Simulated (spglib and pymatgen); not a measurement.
Tc$_{3}$Ru: one structure

```
CELL_PARAMETERS angstrom
      5.47552     0.00000     0.00000
     -2.73776     4.74194     0.00000
      0.00000     0.00000     4.33031
ATOMIC_POSITIONS crystal
  Tc 0.16401 0.32803 0.25000
  Tc 0.83599 0.67197 0.75000
  Tc 0.83599 0.16401 0.75000
  Tc 0.16401 0.83599 0.25000
  Tc 0.67197 0.83599 0.25000
  Tc 0.32803 0.16401 0.75000
  Ru 0.33333 0.66667 0.75000
  Ru 0.66667 0.33333 0.25000
```

### Question
Compute the reciprocal basis b1, b2, b3 (a_i·b_j = 2π δ_ij).

### Answer
rows in 1/Å:
```
1.1475  0.6625  0.0000
0.0000  1.3250  0.0000
0.0000  0.0000  1.4510
```

Zone volume 2.206 Å⁻³.

### Question
Reduce the Γ-centred 9×9×10 Monkhorst–Pack mesh by symmetry and time reversal: how many points are left?

### Answer
72 of 810.

Structure: Materials Project mp-861630, relaxed with DFT. Worked out with spglib and pymatgen to 0.01 Å.
